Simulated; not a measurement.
## Bethe-Salpeter calculation for Tl2PbBr3F3 (vacancy-ordered double perovskite-derived) (R3m)

Aim: the lowest excitons of Tl2PbBr3F3 (vacancy-ordered double perovskite-derived) (R3m), their binding, and the absorption edge.

Calculated with an electronic-structure code; G0W0 and the Bethe-Salpeter equation on PBE, plane waves, PAW.

## Step 1: Starting point

It takes space group R3m (No. 160, trigonal). Conventional cell: a = 7.505 Å, b = 7.505 Å, c = 15.948 Å, α = 90.00°, β = 90.00°, γ = 120.00°. Tl has 3 F at 3.03 Å nearest. Tl has 6 Br at 3.41 to 3.45 Å nearest. Nearest to Pb lie 3 F at 2.11 Å and 3 Br at 2.71 Å. Nearest to Br lie 1 Pb at 2.71 Å and 2 Tl at 3.41 to 3.45 Å. Nearest to F lie 1 Pb at 2.11 Å. It derives from Tl2PbF6. Farther neighbours and most contacts between anions are not listed.

The structure was relaxed with PBE-D3(BJ). The runs that relaxed it are not among those shown. Spin-orbit coupling is left out unless a step names it.

## Step 2: G0W0 for the gap opening

Now the one-shot GW correction: screening in the RPA, then the self-energy of the levels asked for. This step takes PAW set soft_1 files.

This step: G0W0 on PBE, plane waves, PAW; PAW set soft_1.

The input, input.yaml:

```yaml
crystal:
  lattice:
    - [3.7522571809, 2.1663666935, 5.3158855319]
    - [-3.7522571809, 2.1663666935, 5.3158855319]
    - [0.0, -4.3327333869, 5.3158855319]
  atoms:
    - { symbol: Tl, position: [0.7535771045, 0.7535771045, 0.7535771045] }
    - { symbol: Tl, position: [0.2532094293, 0.2532094293, 0.2532094293] }
    - { symbol: Pb, position: [0.9925755886, -0.0074244114, -0.0074244114] }
    - { symbol: Br, position: [0.74430863, 0.2604755576, 0.2604755576] }
    - { symbol: F, position: [0.7829768882, 0.7829768882, 0.1694243561] }
    - { symbol: Br, position: [0.2604755576, 0.2604755576, 0.74430863] }
    - { symbol: F, position: [0.1694243561, 0.7829768882, 0.7829768882] }
    - { symbol: Br, position: [0.2604755576, 0.74430863, 0.2604755576] }
    - { symbol: F, position: [0.7829768882, 0.1694243561, 0.7829768882] }
kpoints:
  mp_grid: { grid: [4, 4, 4] }
hamiltonian:
  xc: pbe
  pseudopotentials: { kind: paw, paw: { folder: soft_1 } }
scf:
  occupations: { method: fixed }
gw:
  n_empty_bands: 1304
  ecut_chi: 170.0
  qp_bands: [v3, c3]
  qp_kpoints: band_edges
  screening: { model: contour_deformation }
```

Started as:

```bash
> dft run input.yaml --threads 2 --pin off --max-ram 92160MiB --backend cuda --events-out ev --progress --plain --runs-dir out --devices 1 --max-vram 13GiB
```

Numbers of over 12 decimals in the logs are rounded to 6 here.

Log:

```text
GPUs: using 1 of 1 available (devices: 1).
Engine: dft, x86_64-unknown-linux-gnu
Pseudopotentials: kind: paw
Pseudopotential: Tl, paw, valence charge 13, recommended cutoff 420 eV (normal), soft_1/Tl.paw
Pseudopotential: Pb, paw, valence charge 14, recommended cutoff 420 eV (normal), soft_1/Pb.paw
Pseudopotential: Br, paw, valence charge 7, recommended cutoff 420 eV (normal), soft_1/Br.paw
Pseudopotential: F, paw, valence charge 7, recommended cutoff 420 eV (normal), soft_1/F.paw
Functional definition: PBE
  parameter kappa = 0.804
  parameter beta = 0.066725
  exchange = pbe_x(kappa = kappa, mu = beta*pi^2/3)
  correlation = pbe_c(beta = beta)
device memory: the entry about to start is reckoned to put 2.6 GiB on a device that reports 32.8 GiB free (of which the cap on the GPU budget leaves the run 13.0 GiB)
GPU FFT provider: cuFFT
GPU libraries: cuBLAS 13.8.2, cuFFT 12.4.0, cuSOLVER 12.3.4
Crystal: 9 atoms, lattice volume = 259.270 Å³
Basis set: ecut = 420 eV, 5093 PW (Γ)
Bands: 50, of which v1, the nominal top of the filled ones, is band 41 counted from 1 (40 counted from 0)
Symmetry: 6 space group operations
Space group: R3m (ITA 160), of the structure as read, at distance tolerance 6.4e-5 Å
k-points: 13 of 64 (time reversal used)
Non-local potential: Tl, projectors of the file, l = 0: 2, l = 1: 2, l = 2: 2, l = 3: 1
Non-local potential: Pb, projectors of the file, l = 0: 2, l = 1: 2, l = 2: 2, l = 3: 1
Non-local potential: Br, projectors of the file, l = 0: 2, l = 1: 2, l = 2: 2
Non-local potential: F, projectors of the file, l = 0: 2, l = 1: 2, l = 2: 1
[...]
k-point 1: bands = [... 37 lower, 1.5710, 1.9216, 1.9329, 2.1928, 3.9633, 7.3801, 7.6253, 7.8539, ... 5 higher]
  k-point 2: bands = [... 37 lower, 1.5527, 1.7550, 2.0565, 2.1975, 4.2916, 6.7428, 6.8990, 7.6663, ... 5 higher]
  k-point 12: bands = [... 37 lower, 2.1865, 2.1897, 2.1897, 2.4564, 4.1122, 6.5395, 6.9433, 6.9433, ... 5 higher]
--- G₀W₀: contour deformation, 7 samples at zero and on the imaginary axis and 4 off it, 64 q-points, 1304 empty bands' worth ---
  eigenvalues of the whole cell's RPA ε∞ on this k-mesh (on a slab, of 1 + 4πα/V) = 3.4973, 4.0101, 4.0101; static W/v taken at q = 0 is 0.261430
  gw.qp_kpoints: band_edges: 13 of 13 stored k-points solved, in 1 pass; an edge of the gap read off the rows below is read off those points alone
    ik  band        ε_KS         Σx   Σc(E_QP)       V_xc       Z   E_QP_lin       E_QP  E_QP is
     0    39      2.0893   -19.8035     2.3459   -16.4226  0.7204     0.9997     1.0542  root
     0    40      2.0893   -19.8035     2.3459   -16.4226  0.7204     0.9997     1.0542  root
     0    41      2.2556   -20.4088     2.8277   -16.4453  0.7196     1.0405     1.1198  root
     0    42      3.5374   -15.1403    -2.2305   -17.8009  0.7589     3.9702     3.9675  root
     0    43      8.0625    -7.5575    -3.3184   -11.5865  0.7884     8.7918     8.7731  root
     0    44      8.1236    -7.5346    -3.5817   -11.6660  0.7734     8.6855     8.6731  root
     1    39      1.9216   -20.1254     2.7722   -16.2775  0.7128     0.7756     0.8458  root
     1    40      1.9329   -19.5213     2.5213   -15.8922  0.7200     0.7516     0.8250  root
[...]
12    41      2.4564   -19.0782     1.4542   -16.4462  0.7513     1.2080     1.2786  root
    12    42      4.1122   -16.2025    -2.3299   -19.0377  0.7481     4.6228     4.6175  root
    12    43      6.5395    -6.8769    -3.3595   -10.6529  0.8056     6.9595     6.9560  root
    12    44      6.9433    -6.4071    -3.2660   -10.1401  0.7997     7.4159     7.4103  root
[key lines of the parts left out:]
SCF converged after 12 iterations
Free energy (F): -45579.175291 eV
Fermi energy:    2.456402 eV
```

Run time: 4.6 min. Hardware: 1 × NVIDIA H100 80GB HBM3 (shared by 6 runs) with 2 threads of AMD EPYC 7R13 (Zen 3), shared host; peak memory 7.8 GiB.

The column dr2 measures how far the density is from self-consistency, as an energy; F and HF (Harris–Foulkes) agree once it is small.

Numbers from this step:

| Quantity | Value |
| --- | --- |
| bands summed | 1345 |
| RPA ε∞ on this mesh (eigenvalues) | 3.497, 4.010, 4.010 |
| plane waves in the screening matrix | 1307 |
| q-points in the mesh | 64 |
| G0W0 gap on the mesh | 2.689 eV |
| k of the valence top | -0.5, -0.5, -0.5 |
| k of the conduction bottom | 0, 0, 0 |
| starting gap on the mesh | 1.081 eV |
| Z at the valence top | 0.7513 |
| Z at the conduction bottom | 0.7589 |
| least direct G0W0 gap on the computed points | 2.848 eV |

The gap on the mesh goes from 1.08 eV to 2.69 eV, a correction of +1.61 eV. Between the two edge states, bare exchange in place of the xc potential would open the gap by 5.29 eV, and correlation takes back 3.68 eV.

The least gap on the mesh changes by +1.608 eV and the levels at the start's least direct gap part by 1.566 eV; the latter is taken as a rigid shift (scissors) of the empty bands in the next step.

## Step 3: Excitons and spectrum

Optical absorption needs the electron-hole interaction, solved here in a basis of vertical transitions on the mesh. The screening is rebuilt for this mesh, statically, with 421 empty bands and 150 eV, which need not match the G0W0 run that gave the shift.

This step: Bethe-Salpeter equation with static RPA screening on PBE, plane waves, PAW; PAW set soft_1.

input.yaml, as its differences from that of step 2:

```diff
@@ -23,6 +23,14 @@
 gw:
-  n_empty_bands: 1304
-  ecut_chi: 170.0
-  qp_bands: [v3, c3]
-  qp_kpoints: band_edges
-  screening: { model: contour_deformation }
+  n_empty_bands: 421
+  ecut_chi: 150
+  qp_bands: [v1, c1]
+  qp_kpoints: []
+  bse:
+    transition_bands: [v19, c5]
+    qp_source: scissors
+    spin: both
+    broadening: 0.1
+    e_max: 8
+    de: 0.05
+    n_excitons: 12
+    scissors: 1.566
```

Log:

```text
GPUs: using 1 of 1 available (devices: 1).
[...]
GPU FFT provider: cuFFT
GPU libraries: cuBLAS 13.8.2, cuFFT 12.4.0, cuSOLVER 12.3.4
Crystal: 9 atoms, lattice volume = 259.270 Å³
Basis set: ecut = 420 eV, 5093 PW (Γ)
Bands: 50, of which v1, the nominal top of the filled ones, is band 41 counted from 1 (40 counted from 0)
[... 1 set-up line left out ...]
[...]
k-points: 13 of 64 (time reversal used)
[...]
GPU buffer pool allocated for 110592 grid points (all kernels)
[...]
SCF iter   1: F=—  HF=-45593.284822 eV  |F-HF|=—  |Δ(HF+E_count)|=         —  Δρ=1.84e-1  dr2=1.12e2  ethr=3.10e-3  ⟨swp⟩=5.0  Hψ=2161  notcnv=0  defer=75
[...]
SCF iter  12: F=-45579.175291 eV  HF=-45579.175291 eV  |F-HF|=2.68e-9  |Δ(HF+E_count)|=   1.68e-8  Δρ=1.53e-6  dr2=1.03e-8  ethr=1.22e-10  ⟨swp⟩=12.9  Hψ=3157  notcnv=0
SCF 1 converged in 12 iterations: F = -45579.175291 eV  dr2 = 1.03e-8
[...]
NSCF: frozen V_eff on 13 k-points
[...]
G₀W₀ screening: q 1/13
[... further progress lines ...]
BSE kernel: spin channel 1/2
BSE solve: spin channel 1/2
BSE kernel: spin channel 2/2
BSE solve: spin channel 2/2
[...]
SCF converged after 12 iterations
Free energy (F): -45579.175291 eV
[...]
Internal energy: -45579.175291 eV  (E = F + TS)
E sigma→0 (E₀):  -45579.175291 eV
Fermi energy:    2.456402 eV
[...]
--- Band table (eV; the first three rows and the last of 13) ---
  k-point 0: bands = [... 37 lower, 1.6288, 2.0893, 2.0893, 2.2556, 3.5374, 8.0625, 8.1236, 8.1236, ... 5 higher]
  k-point 1: bands = [... 37 lower, 1.5710, 1.9216, 1.9329, 2.1928, 3.9633, 7.3801, 7.6253, 7.8539, ... 5 higher]
  k-point 2: bands = [... 37 lower, 1.5527, 1.7550, 2.0565, 2.1975, 4.2916, 6.7428, 6.8990, 7.6663, ... 5 higher]
  k-point 12: bands = [... 37 lower, 2.1865, 2.1897, 2.1897, 2.4564, 4.1122, 6.5395, 6.9433, 6.9433, ... 5 higher]
--- G₀W₀: static screening alone, 64 q-points, 421 empty bands' worth ---
[...]
bands read: the sum over 462 bands ends inside a degenerate multiplet in 2 slots, whose members it reads at an even weight; the widest, k=0: bands 462 to 463 (counted from 1) at 1/2 each
  no quasiparticle row is asked (gw.qp_kpoints: []): no self-energy is formed
--- BSE, the full Hamiltonian: transition bands 23..46 (1-based), QP source scissors Δ = 1.5660 eV, η = 0.1000 eV ---
  direct gap over the transition bands E_g = 2.8478 eV
  independent-particle ε₂ (isotropic): the first peak in photon energy that reaches 0.5 of the largest value on the photon grid stands at 6.2000 eV
  singlet: D = 6099 transitions (at most N_k N_v N_c = 64·19·6), matrices of 99.35 MB by symmetry, their asymmetry as assembled 1.15e-13
    solver: dense (6099 poles)
    ε₂ (isotropic): the first peak in photon energy that reaches 0.5 of the largest value on the photon grid stands at 5.1000 eV
    lowest excitons Ω (binding E_g − Ω): Ω1 = 2.2416 eV (0.6062 eV) Ω2 = 2.3993 eV (0.4485 eV) Ω3 = 2.3993 eV (0.4485 eV)
  triplet (exchange-off; dark — its exciton energies are the physical product): D = 6099 transitions (at most N_k N_v N_c = 64·19·6), matrices of 99.35 MB by symmetry, their asymmetry as assembled 1.15e-13
    solver: dense (6099 poles)
[...]
```

Run time: 2.4 min. Hardware: 1 × NVIDIA H100 80GB HBM3 (shared by 6 runs) with 2 threads; peak memory 3.6 GiB; 4.3 min of CPU time.

Numbers from this step:

```yaml
rpa_eps_infinity_on_this_mesh_eigenvalues: 3.496, 4.008, 4.008
lowest_singlet_exciton: 2.242 eV
binding_of_the_lowest_state_below_the_direct_gap: 0.6062 eV
first_strong_exciton_over_a_fiftieth_of_the_strongest_listed: 2.399 eV
direct_gap_of_the_transition_levels: 2.848 eV
transitions_in_the_window: 6099
lowest_triplet_exciton: 2.080 eV
triplet_binding: 0.7679 eV
```

The binding is 1.4 times the screened Coulomb term of one mesh cell (0.42 eV), so it is not shown settled.

The lowest singlet stands at 2.242 eV, 0.606 eV under the least direct gap on its mesh.

Singlet. Exciton lines, with heights relative to the strongest:

```
position (eV)  lines merged                   label  weight, relative
        2.242             1        binding 0.606 eV               0.0
        2.399             2        binding 0.449 eV               100
        2.593             2        binding 0.255 eV               0.3
        2.713             2        binding 0.134 eV                15
        2.791             1        binding 0.057 eV               0.0
        2.826             2        binding 0.022 eV                40
        2.876             2  0.028 eV above the gap               2.3
```

Labels count from the least direct gap. A state built on deeper or higher bands can be bound though it lies near or above that gap.

The ε₂ has structure finer than the step of the table below, so its rows give means over 0.25 eV, whole bins alone (the curve runs from 0 to 8 eV). Peaks (eV: height): BSE xx=yy 2.400: 2.65, 3.000: 3.69, 5.100: 6.97, 5.550: 7.92; BSE zz 5.100: 12.0, 5.600: 7.81; no interaction, no local fields xx=yy 3.650: 3.07, 6.600: 7.32; no interaction, no local fields zz 6.200: 6.45, 6.500: 6.39.

Lorentzian half-width 0.1 eV; transition window only. Limits: finite bands, cutoff and mesh; no spin-orbit coupling; exciton not shown settled in the k mesh. ε₂ against photon energy; means over each step:

```
photon energy (eV)  BSE xx=yy   BSE zz  no interaction, no local fields xx=yy  no interaction, no local fields zz
              0.25    0.00664  0.00300                                0.00389                             0.00191
              0.50     0.0138  0.00612                                0.00797                             0.00386
              0.75     0.0223  0.00946                                 0.0124                             0.00590
              1.00     0.0331   0.0132                                 0.0176                             0.00810
              1.25     0.0483   0.0175                                 0.0238                              0.0105
              1.50     0.0726   0.0227                                 0.0318                              0.0132
              1.75      0.120   0.0292                                 0.0426                              0.0164
              2.00      0.253   0.0382                                 0.0587                              0.0201
              2.25       1.13   0.0518                                 0.0855                              0.0247
              2.50       1.73   0.0805                                  0.141                              0.0307
              2.75       1.93    0.138                                  0.325                              0.0388
              3.00       3.41    0.275                                   1.13                              0.0511
              3.25       2.40    0.700                                   2.12                              0.0739
              3.50       1.32     1.55                                   2.63                               0.136
              3.75      0.887     1.42                                   2.75                               0.288
              4.00      0.752    0.739                                   2.45                               0.687
              4.25      0.714    0.609                                   1.84                               0.883
              4.50      0.694    0.841                                   1.70                                1.27
              4.75       1.00     1.59                                   1.19                                1.29
              5.00       3.91     7.60                                  0.966                                1.59
              5.25       5.38     5.62                                  0.671                                1.33
              5.50       6.74     6.63                                  0.667                                1.80
              5.75       4.79     5.60                                   1.28                                3.14
              6.00       3.87     3.34                                   2.90                                3.66
              6.25       2.76     2.83                                   4.48                                5.82
              6.50       2.98     2.61                                   6.08                                6.14
              6.75       2.23     1.91                                   6.31                                5.47
              7.00       1.61     1.91                                   4.68                                4.34
              7.25       1.13     1.52                                   3.89                                3.21
              7.50      0.903     1.07                                   3.76                                3.45
              7.75      0.732    0.765                                   2.57                                2.39
```

Lorentzian half-width 0.1 eV; transition window only. The ε₁ by photon energy:

```
photon energy (eV)  BSE xx=yy  BSE zz  no interaction, no local fields xx=yy  no interaction, no local fields zz
               0.0       3.00    2.58                                   2.86                                2.45
               0.5       3.03    2.60                                   2.88                                2.45
               1.0       3.15    2.64                                   2.94                                2.48
               1.5       3.39    2.73                                   3.06                                2.54
               2.0       4.00    2.88                                   3.27                                2.62
               2.5       3.09    3.14                                   3.71                                2.74
               3.0       2.99    3.61                                   4.60                                2.94
               3.5       1.53    3.73                                   3.57                                3.29
               4.0       2.49    3.06                                   2.28                                3.84
               4.5       3.50    4.68                                   1.63                                3.89
               5.0       7.14    9.59                                   2.13                                3.66
               5.5       2.74    2.52                                   3.48                                4.86
               6.0      -1.04   -1.23                                   5.41                                5.14
               6.5     -0.751  -0.943                                   4.17                                1.61
               7.0      -1.06   -1.00                                 -0.949                               -1.08
               7.5     -0.612  -0.853                                  -1.24                              -0.844
               8.0     -0.218  -0.345                                  -1.45                               -1.30
```

## Step 4: What came out

| Property | Result |
| --- | --- |
| direct gap of the transition levels | 2.848 eV |
| lowest singlet exciton | 2.242 eV (not shown settled in the k mesh) |
| binding of the lowest state below the direct gap | 0.606 eV (not shown settled in the k mesh) |
| first strong exciton (over a fiftieth of the strongest listed) | 2.399 eV (not shown settled in the k mesh) |
| lowest triplet exciton | 2.080 eV (not shown settled in the k mesh) |
| BSE settings | 4×4×4 mesh, bands v19 to c5, scissors 1.566 eV, screening to 150 eV, broadening 0.1 eV |
| known limits | not at the basis limit; no spin-orbit coupling |

What this shows: The lowest singlet lies at 2.242 eV, 0.606 eV below the direct gap of 2.848 eV; it is dark (under 2 % of the strongest listed), and the first strong state is at 2.399 eV. The lowest triplet lies 162 meV below the lowest singlet, which need not be its partner. Averaged over the axes and within the window, the tallest peak of ε₂ lies at 6.6 eV without the electron-hole interaction and at 5.1 eV with it (not always the same feature), and its height goes from 6.8 to 8.7; the share of the area under ε₂ that lies below the direct gap goes from 1 % (broadening alone) to 6 %. One cell of this mesh carries a screened Coulomb term of about 0.42 eV (Madelung constant of a cube times e² over ε∞ and the supercell's size, a rough estimate for this lattice), and the binding is 1.4 times that, so this mesh alone does not show it settled. A rigid shift treats all transitions alike. In the G0W0 table the openings from the upper filled bands to the empty bands at the same k run from +1.46 to +1.85 eV (median +1.59), where the shift is +1.57 eV, so peaks stand off by such differences. Screening is static and electronic alone, with no phonons, and the spectrum holds only transitions inside the band window. The many-body steps are scalar-relativistic: spin-orbit coupling is not in them.

[Paths, hosts, dates, memory and timing lines, banners, echoed tables and standing remarks are left out of the program output.]

[Logs are printed without paths, hosts, clocks, repeated set-up lines and the standing remarks that a program may print on its own settings, such as how far it seeks lower states.]

[Runs of the session that timed out or met a known fault of the program may be left out.]

[Cells called generated may have been cut or substituted from an entry of the Crystallography Open Database or the Materials Project.]

[Hosts, paths, dates, database ids (printed as entryN), source tags and the programs' standing remarks are cut or masked in the printed files.]
